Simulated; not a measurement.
HCl$_{5}$Si$_{2}$, charge -1, doublet, geometry from GFN2-xTB (a state made from the parent by changing its charge; the spin is typed, not shown lowest) (a gas-phase anion, which may not be bound at this level), with bond 1-2 at 1.25 times its length; PBE/STO-3G.

Input for the program:
Input for the program:
```yaml
crystal:
  periodic: [false, false, false]
  atoms:
    - {symbol: Cl, position_ang: [2.13993459, -2.41901358, 0.65361465]}
    - {symbol: Si, position_ang: [1.45854084, -0.23801100, -0.60294710]}
    - {symbol: Cl, position_ang: [2.52260769, 1.26642495, 0.37503303]}
    - {symbol: Si, position_ang: [-0.71568599, 0.11546027, 0.13756607]}
    - {symbol: Cl, position_ang: [-2.36389574, 0.39125038, 1.63251723]}
    - {symbol: Cl, position_ang: [-1.19921545, 1.84676926, -0.97595558]}
    - {symbol: Cl, position_ang: [-1.71731132, -1.39710933, -0.94873129]}
    - {symbol: H, position_ang: [2.42073467, -0.40116737, -1.73248226]}
basis:
  gaussian:
    orbitals: STO-3G
hamiltonian:
  xc: pbe
total_charge: -1
magnetization: {spin_polarized: true, initial_magnetization: 1}
```

Question: What does the program print? Leave out banner, timings and long lists.

Answer: 
```
Functional definition: PBE
699 factors; integrals over basis functions are off by at most 2.6e-5 eV
mean field evaluation 1: about -77479.9852 eV, gradient 2.9e1 eV
mean field evaluation 2: about -77419.3592 eV, gradient 8.2e1 eV
mean field evaluation 4: about -77487.8903 eV, gradient 8.6e0 eV
mean field evaluation 8: about -77488.8438 eV, gradient 1.8e-1 eV
mean field evaluation 16: about -77488.8442 eV, gradient 3.8e-5 eV
mean field -77488.84421847 eV, -2847.6625012037 hartree, gradient 3.8e-5 eV, S^2 0.752494; 1 other end points of the search recorded, 0 dependent functions left out
reference -77488.84424398 eV, -2847.6625021411 hartree; 58, 57 occupied and 6, 7 virtual orbitals, 699 factors
Total energy: -77488.84424398 eV, -2847.6625021411 hartree
```
